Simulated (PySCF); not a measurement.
A structure optimised at B3LYP-D3(BJ)/def2-SVP, used in a PySCF frequency run:

```xyz
8

Be    -0.4476    -0.2283    -0.3486
O     -1.4678    -0.7312    -1.1454
C     -2.5032    -1.1966    -1.9346
H     -3.2743    -0.4185    -2.0791
H     -2.1347    -1.4997    -2.9310
H     -2.9884    -2.0746    -1.4718
Se     1.0732     0.5277     0.7832
H      0.4587    -0.0053     2.0171
```
Charge 0, spin multiplicity 1.

Question: Write its SMILES and formula.

Answer: C[O][Be][SeH], CH₄BeOSe

Question: What are its rotational constants (standard atomic weights)?

Answer: 93.579, 1.2388, 1.2323 GHz
